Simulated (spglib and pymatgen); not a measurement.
GdAlNi₄ in Cmmm

Space group Cmmm (No. 65); a = 4.9972 Å, b = 8.3902 Å, c = 3.9858 Å, α = β = γ = 90.00°

```json
[
 {"atom": "Gd", "site": "2b", "symmetry": "mmm", "x": "0.0000", "y": "0.5000", "z": "0.0000"},
 {"atom": "Al", "site": "2d", "symmetry": "mmm", "x": "0.5000", "y": "0.5000", "z": "0.5000"},
 {"atom": "Ni", "site": "4i", "symmetry": "m2m", "x": "0.0000", "y": "0.1683", "z": "0.0000"},
 {"atom": "Ni", "site": "4f", "symmetry": "..2/m", "x": "0.2500", "y": "0.2500", "z": "0.5000"}
]
```

In the conventional cell, repeated periodically, the Gd atom at (0.0000, 0.5000, 0.0000) of the first cell is replaced by Sc; no atom relaxes.

Which space group has the crystal after this change?

Orthorhombic, point group mmm (order 8, from 8), Pearson symbol oP12. (No energy is implied.) Sites in one of the equivalent settings:

Space group Pmmm (No. 47); a = 3.986 Å, b = 4.997 Å, c = 8.390 Å, α = 90.00°, β = 90.00°, γ = 90.00°

```csv
atom,site,symmetry,x,y,z
Gd,1e,mmm,0.0000,0.5000,0.0000
Al,1b,mmm,0.5000,0.0000,0.0000
Ni,2r,mm2,0.0000,0.5000,0.3317
Ni,4v,m..,0.5000,0.2500,0.2500
Sc,1c,mmm,0.0000,0.0000,0.5000
Al,1h,mmm,0.5000,0.5000,0.5000
Ni,2q,mm2,0.0000,0.0000,0.1683
```

The structure is the DFT-relaxed one (GGA, GGA+U or r2SCAN) of Materials Project entry mp-1224779. By spglib and pymatgen, symprec 0.01 Å.
